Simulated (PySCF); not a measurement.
These are TPSSh-D3(BJ)/def2-TZVP // BP86-D3(BJ)/def2-SVP in PySCF values and carry that method's errors. Gas-phase values, no solvent. One relaxed conformer stands for a flexible species; it need not be the lowest. 

Reference species: [Ti(OH)4] (neutral, multiplicity 1).

| Property | Result |
|---|---|
| mean distance from the central atom to its bonded neighbours | 1.810 Å |
| coordination number | 4 |

Changed species: [Zr(OH)4] (M = Zr; the reference has M = Ti).

Question: Give the shifts of the mean distance from the central atom to its bonded neighbours and coordination number.

Answer: the mean distance from the central atom to its bonded neighbours increases by 0.130 Å, to 1.940 Å; the coordination number stays essentially unchanged.
